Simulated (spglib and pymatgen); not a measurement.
A powder of Sc6Ga16Os7 is cubic.

Simulated powder pattern, Mo Kα, λ = 0.71073 Å (kinematic, ideal powder, no thermal factors, no anomalous dispersion; the 18 strongest lines at most, above 1 %, up to 2θ = 45°):

```json
[
 {"2θ (°)": "5.66", "I/Imax (%)": "12"},
 {"2θ (°)": "6.54", "I/Imax (%)": "9.0"},
 {"2θ (°)": "11.33", "I/Imax (%)": "42"},
 {"2θ (°)": "13.10", "I/Imax (%)": "6.8"},
 {"2θ (°)": "16.06", "I/Imax (%)": "6.5"},
 {"2θ (°)": "17.04", "I/Imax (%)": "9.6"},
 {"2θ (°)": "18.56", "I/Imax (%)": "100"},
 {"2θ (°)": "19.42", "I/Imax (%)": "12"},
 {"2θ (°)": "21.80", "I/Imax (%)": "35"},
 {"2θ (°)": "26.37", "I/Imax (%)": "14"},
 {"2θ (°)": "28.78", "I/Imax (%)": "11"},
 {"2θ (°)": "29.54", "I/Imax (%)": "8.2"},
 {"2θ (°)": "30.11", "I/Imax (%)": "6.9"},
 {"2θ (°)": "32.44", "I/Imax (%)": "28"},
 {"2θ (°)": "34.47", "I/Imax (%)": "14"},
 {"2θ (°)": "37.63", "I/Imax (%)": "8.3"},
 {"2θ (°)": "39.43", "I/Imax (%)": "16"},
 {"2θ (°)": "42.27", "I/Imax (%)": "8.2"}
]
```

### Question
What lattice and cell parameters give these lines?

### Answer
Centring F, a = 12.466 Å, b = 12.466 Å, c = 12.466 Å, α = 90.00°, β = 90.00°, γ = 90.00°. Lines: 5.66° (111), 6.54° (200), 11.33° (222), 13.10° (400), 16.06° (422), 17.04° (333)+(511), 18.56° (440), 19.42° (531), 21.80° (622), 26.37° (800), 28.78° (662), 29.54° (840), 30.11° (753)+(911), 32.44° (844), 34.47° (10 2 2)+(666), 37.63° (880), 39.43° (10 6 2), 42.27° (12 4 0). The structure behind the pattern has space group Fm-3m (No. 225); the lines alone need not fix it.

Structure: Materials Project mp-1193385, relaxed with DFT. Worked out with spglib and pymatgen to 0.01 Å.
